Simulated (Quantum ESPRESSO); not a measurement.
## K2NaScBr6 (Fm-3m) under strain

```
K2NaScBr6
1.0
    0.00000     5.54430     5.54430
    5.54430     0.00000     5.54430
    5.54430     5.54430     0.00000
K Na Sc Br
2 1 1 6
Direct
  0.75000   0.75000   0.75000
  0.25000   0.25000   0.25000
  0.50000   0.50000   0.50000
  0.00000   0.00000   0.00000
  0.76086   0.23914   0.23914
  0.23914   0.76086   0.76086
  0.23914   0.76086   0.23914
  0.76086   0.23914   0.76086
  0.23914   0.23914   0.76086
  0.76086   0.76086   0.23914
```
Geometry: a computed entry of the Materials Project; it was not checked against measured cells. It is K2NaScBr6 in Fm-3m; whether this form has been observed was not checked. Stability against distortions was not tested. The run has no spin polarisation.

Isotropic strain: all lattice vectors are scaled together, so the volume changes by about three times as much; fractional positions kept.

Method: field gradients by a PBE PAW density (pw.x of a modified build of Quantum ESPRESSO, JTH datasets) with the all-electron reconstruction of Petrilli and co-workers, 30 Ha, k-mesh 4×4×4 through Γ. Values are those of the named site's first atom. Cores are frozen. Against all-electron runs on small test molecules, this scheme's |Vzz| missed by +10 % on K, −11 % on Sc, −5 % on Br. Na had no test against all-electron runs.

```tsv
lattice scale factor	Vzz Br (a.u.)
0.98	1.104
1	1.278
1.02	1.438
```
